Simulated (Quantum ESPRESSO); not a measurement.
# NaF (Villiaumite): the LO frequency by hand

Wanted: the LO mode of NaF (Villiaumite) from the TO mode and the field response.

Main program and level: Quantum ESPRESSO 7.5; DFT LDA, scalar-relativistic, plane waves, PseudoDojo norm-conserving pseudopotentials.

The database entry behind the starting cell differs from later determinations by our own check (0.1 to 0.3 % short, probably kX units), so it need not match the best structure at ambient conditions.

**1. The relaxed structure**

Symmetry: Fm-3m, No. 225, cubic system. Conventional cell: a = 4.502 Å, b = 4.502 Å, c = 4.502 Å, α = 90.00°, β = 90.00°, γ = 90.00°. Nearest to Na lie 6 F at 2.25 Å. F has 6 Na at 2.25 Å nearest. Farther neighbours and most contacts between anions are not listed.

As a file:

```xyz
2
Lattice="0.0000 2.2512 2.2512 2.2512 0.0000 2.2512 2.2512 2.2512 0.0000" Properties=species:S:1:pos:R:3 pbc="T T T"
Na    0.0000    0.0000    0.0000
F     2.2512    2.2512    2.2512
```

This is the cell after its relaxation at this level of theory, not the database cell from which that began.

**2. What the response run gave**

A linear-response run on the relaxed cell, with the response to an electric field; only its zone-centre results are used. Cutoff 88 Ry, k mesh 8×8×8.

Log:

```text
[banners, grids, parts of the stress and lines that vanish by symmetry left out]
Program PHONON v.7.5
     Reading xml data from directory:

[...]
Exchange-correlation= PW
                           (   1   4   0   0   0   0   0)
[...]
kinetic-energy cut-off    =      88.0000  Ry
     charge density cut-off    =     352.0000  Ry
     convergence threshold     =      1.0E-18
[...]
Exchange-correlation= PW
                           (   1   4   0   0   0   0   0)
[...]
q = (   0.0000000   0.0000000   0.0000000 )
     49 Sym.Ops. (with q -> -q+G )
     G cutoff =  322.7360  (  17153 G-vectors)     FFT grid: ( 36, 36, 36)
     number of k points=    29
[...]
Mode symmetry, O_h (m-3m)  point group:
[...]
Dielectric constant
[...]
End of electric fields calculation
          Dielectric constant in cartesian axis
          (       1.930607847      -0.000000000      -0.000000000 )
          (      -0.000000000       1.930607847      -0.000000000 )
          (      -0.000000000      -0.000000000       1.930607847 )
          Effective charges (d Force / dE) in cartesian axis without acoustic sum rule applied (asr)
           atom    1  Na    Mean Z*:        0.99910
      Ex  (        0.99910        0.00000        0.00000 )
      Ey  (        0.00000        0.99910        0.00000 )
      Ez  (        0.00000        0.00000        0.99910 )
           atom    2  F     Mean Z*:       -0.99841
      Ex  (       -0.99841       -0.00000       -0.00000 )
      Ey  (        0.00000       -0.99841       -0.00000 )
      Ez  (       -0.00000       -0.00000       -0.99841 )
          Effective charges Sum: Mean:        0.00069
[...]
Effective charges (d Force / dE) in cartesian axis with asr applied:
           atom    1  Na    Mean Z*:        0.99875
[...]
atom    2  F     Mean Z*:       -0.99875
[...]
Representation #   1 modes #   1   2   3
[...]
End of self-consistent calculation
     Convergence has been achieved
     Representation #   2 modes #   4   5   6
[...]
End of self-consistent calculation
     Convergence has been achieved
[...]
Dielectric constant in cartesian axis
          (       1.930607847      -0.000000000      -0.000000000 )
          (      -0.000000000       1.930607847      -0.000000000 )
          (      -0.000000000      -0.000000000       1.930607847 )
          Effective charges (d Force / dE) in cartesian axis without acoustic sum rule applied (asr)
           atom    1  Na    Mean Z*:        0.99910
      Ex  (        0.99910        0.00000        0.00000 )
      Ey  (        0.00000        0.99910        0.00000 )
      Ez  (        0.00000        0.00000        0.99910 )
           atom    2  F     Mean Z*:       -0.99841
      Ex  (       -0.99841       -0.00000       -0.00000 )
      Ey  (        0.00000       -0.99841       -0.00000 )
      Ez  (       -0.00000       -0.00000       -0.99841 )
          Effective charges Sum: Mean:        0.00069
[...]
Effective charges (d Force / dE) in cartesian axis with asr applied:
           atom    1  Na    Mean Z*:        0.99875
[...]
atom    2  F     Mean Z*:       -0.99875
[...]
q = (    0.000000000   0.000000000   0.000000000 )
[...]
freq (    1) =       0.191279 [THz] =       6.380366 [cm-1]
     freq (    2) =       0.191279 [THz] =       6.380366 [cm-1]
     freq (    3) =       0.191279 [THz] =       6.380366 [cm-1]
     freq (    4) =       8.273752 [THz] =     275.982646 [cm-1]
     freq (    5) =       8.273752 [THz] =     275.982646 [cm-1]
     freq (    6) =       8.273752 [THz] =     275.982646 [cm-1]
[...]
Mode symmetry, O_h (m-3m)  point group:
     freq (   1-   3) =          6.4  [cm-1]   --> T_1u G_15  G_4- I
     freq (   4-   6) =        276.0  [cm-1]   --> T_1u G_15  G_4- I

   JOB DONE.
```

| quantity | value |
| --- | --- |
| cell volume Ω (Å³) | 22.818 |
| mass of Na (u) | 22.990 |
| mass of F (u) | 18.998 |
| Born charge of Na, raw (e) | 0.999 |
| Born charge of F, raw (e) | -0.998 |
| ε∞ | 1.931 |
| ω(TO) after the sum rule (cm⁻¹) | 275.9 |

**3. The calculation**

The charges must sum to zero over the cell; taking off their mean, 0.000 e, leaves Z* = 0.999 e on Na. In the polar mode Na moves against F, so the reduced mass is μ = 22.99 × 19.00 / 41.99 = 10.402 u.

A longitudinal wave builds up a field that adds to the restoring force: ω(LO)² = ω(TO)² + 4π Z*² / (μ Ω ε∞), in Hartree atomic units. With μ = 18962 electron masses and Ω = 153.99 bohr³ the second term is 2.2236e-06 Ha², or 107111 cm⁻² (1 Ha = 219474.6 cm⁻¹).

So ω(LO) = √(76137 + 107111) = 428.1 cm⁻¹, and by the Lyddane-Sachs-Teller relation ε₀ = ε∞ (ω(LO)/ω(TO))² = 4.65.

**4. Check against the program**

The analysis program adds the same non-analytic term to the full matrix, here for q along (1 0 0).

Log:

```text
[banner, memory and clock lines left out]
Program DYNMAT v.7.5

     Reading Dynamical Matrix from file g.dyn
     ...Force constants read
     ...epsilon and Z* read

     Polarizability (A^3 units)
     multiply by 0.763241 for Clausius-Mossotti correction
         1.689826   -0.000000   -0.000000
        -0.000000    1.689826   -0.000000
        -0.000000   -0.000000    1.689826

     IR activities are in (D/A)^2/amu units

# mode   [cm-1]    [THz]      IR
    1     -0.00   -0.0000    0.0000
    2      0.00    0.0000    0.0000
    3      0.00    0.0000    0.0000
    4    275.93    8.2721    2.2124
    5    275.93    8.2721    2.2124
    6    428.07   12.8333    2.2124
```

ε₀ comes from the program's run without a direction of q.

| quantity | by hand | program |
| --- | --- | --- |
| ω(LO) (cm⁻¹) | 428.1 | 428.1 |
| ε₀ | 4.65 | 4.65 |

**5. What came out**

```json
{
  "TO mode": "275.9 cm⁻¹",
  "LO mode": "428.1 cm⁻¹",
  "static dielectric constant": "4.647"
}
```

**Reading.** The LO mode of NaF (Villiaumite) lies at 428 cm⁻¹, 152 cm⁻¹ above the TO mode; the formula meets the program within 0.1 cm⁻¹, as it must for a cubic crystal with one polar mode. ω(LO)² − ω(TO)² goes with Z*²/ε∞: an error of 5 % in ε∞ would move the LO mode by 6.0 cm⁻¹, and semilocal functionals tend to overestimate ε∞. These are harmonic values at zero temperature, at the volume of this functional, for the structure held cubic; stability elsewhere in the zone is no part of this calculation.

Wall times in the study that this comes from, which may hold more runs than are used here (LDA, NaF, 2 atoms), on shared hosts:

| program | run | k-mesh | cutoff | hardware | runs | wall time |
| --- | --- | --- | --- | --- | --- | --- |
| Quantum ESPRESSO's pw.x | SCF | 6×6×6 | 88 Ry | 4 MPI ranks of Intel Xeon Platinum 8259CL at 2.50GHz (Skylake/Cascade Lake) | 1 | 3.2 s |
| Quantum ESPRESSO's pw.x | cell relaxation | 8×8×8 | 106 Ry | 4 MPI ranks of Intel Xeon Platinum 8259CL at 2.50GHz (Skylake/Cascade Lake) | 1 | 32 s |
| Quantum ESPRESSO's pw.x | SCF | 8×8×8 | 88 Ry | 4 MPI ranks of Intel Xeon Platinum 8259CL at 2.50GHz (Skylake/Cascade Lake) | 1 | 4 s |
| Quantum ESPRESSO's ph.x | phonons by linear response | 8×8×8 | 88 Ry | 4 MPI ranks of Intel Xeon Platinum 8259CL at 2.50GHz (Skylake/Cascade Lake) | 1 | 47 s |
| Quantum ESPRESSO's dynmat.x | zone-centre modes, IR and Raman | 8×8×8 | 88 Ry | 1 thread of Intel Xeon Platinum 8259CL at 2.50GHz (Skylake/Cascade Lake) | 2 | 0.61 to 0.63 s each |

Each time is that of one step. Some steps read the files of earlier runs, which need not all be listed here.

[Host names and launcher messages were left out of these logs when they were recorded.]

[Logs are printed without paths, hosts, clocks, repeated set-up lines and the standing remarks that a program may print on its own settings, such as how far it seeks lower states.]

[Hosts, paths, dates, database ids (printed as entryN), source tags and the programs' standing remarks are cut or masked in the printed files.]
